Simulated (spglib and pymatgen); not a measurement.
This cell was written in a non-standard basis with a shifted origin.

```cif
data_Bi2Cs2Mo4O16
_chemical_formula_sum 'Bi2 Cs2 Mo4 O16'
_space_group_name_H-M_alt 'P 1'
_space_group_IT_number 1
_cell_length_a 10.98676
_cell_length_b 9.93413
_cell_length_c 5.14659
_cell_angle_alpha 58.797
_cell_angle_beta 62.067
_cell_angle_gamma 75.955
loop_
_space_group_symop_operation_xyz
  'x, y, z'
loop_
_atom_site_label
_atom_site_type_symbol
_atom_site_fract_x
_atom_site_fract_y
_atom_site_fract_z
_atom_site_occupancy
Bi1 Bi 0.23291 0.70873 0.07613 1
Bi2 Bi 0.23291 0.20873 0.57613 1
Cs1 Cs 0.73291 0.20873 0.07613 1
Cs2 Cs 0.73291 0.70873 0.57613 1
Mo1 Mo 0.03624 0.95873 0.50018 1
Mo2 Mo 0.42958 0.95873 0.15208 1
Mo3 Mo 0.03624 0.45873 0.04542 1
Mo4 Mo 0.42958 0.45873 0.60684 1
O1 O 0.04326 0.12880 0.11075 1
O2 O 0.42256 0.12880 0.20137 1
O3 O 0.16462 0.95873 0.64162 1
O4 O 0.30120 0.95873 0.01064 1
O5 O 0.87176 0.95873 0.80537 1
O6 O 0.59406 0.95873 0.84689 1
O7 O 0.42256 0.62880 0.23145 1
O8 O 0.59406 0.45873 0.58307 1
O9 O 0.04326 0.62880 0.08067 1
O10 O 0.42256 0.78866 0.54151 1
O11 O 0.04326 0.28866 0.42081 1
O12 O 0.16462 0.45873 0.64722 1
O13 O 0.30120 0.45873 0.00504 1
O14 O 0.42256 0.28866 0.57159 1
O15 O 0.87176 0.45873 0.06919 1
O16 O 0.04326 0.78866 0.45089 1
```

Task: Determine the space group and list the independent atoms.

Result: Orthorhombic, point group mmm, Pearson symbol oP24; the primitive cell holds 24 atoms. Sites, in one of the equivalent choices of origin:

Space group Pccm (No. 49); a = 5.147 Å, b = 9.707 Å, c = 8.497 Å, α = β = γ = 90.00°

| atom | site | symmetry | x | y | z |
|---|---|---|---|---|---|
| Cs | 2g | 222 | 0.0000 | 0.5000 | 0.2500 |
| Bi | 2e | 222 | 0.0000 | 0.0000 | 0.2500 |
| Mo | 4q | ..m | 0.5226 | 0.1967 | 0.0000 |
| O | 4q | ..m | 0.2528 | 0.0683 | 0.0000 |
| O | 8r | 1 | 0.2650 | 0.1896 | 0.3299 |
| O | 4q | ..m | 0.3819 | 0.3611 | 0.0000 |

Coordinates from mp-1213697 of the Materials Project (computed, not measured). (spglib and pymatgen; tolerance 0.01 Å.)
